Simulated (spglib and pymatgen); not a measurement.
Space group Fm-3m (No. 225); a = b = c = 10.657 Å, α = β = γ = 90.00°

```csv
atom,site,symmetry,x,y,z
Al,4a,m-3m,0.0000,0.0000,0.0000
Ni,48h,m.m2,0.0000,0.1671,0.1671
Ni,32f,.3m,0.3786,0.3786,0.3786
B,24e,4m.m,0.0000,0.0000,0.2762
B,32f,.3m,0.1899,0.1899,0.1899
```

Primitive lattice vectors (Å):
```
0.0000  5.3286  5.3286
5.3286  0.0000  5.3286
5.3286  5.3286  0.0000
```

**Question.** Compute the reciprocal basis b1, b2, b3 (a_i·b_j = 2π δ_ij).

**Answer.** rows in 1/Å:
```
-0.5896   0.5896   0.5896
 0.5896  -0.5896   0.5896
 0.5896   0.5896  -0.5896
```

Zone volume 0.8197 Å⁻³.

**Question.** Reduce the Γ-centred 4×4×4 Monkhorst–Pack mesh by symmetry and time reversal: how many points are left?

**Answer.** 8 of 64.

Coordinates from mp-505473 of the Materials Project (computed, not measured). Worked out with spglib and pymatgen to 0.01 Å.
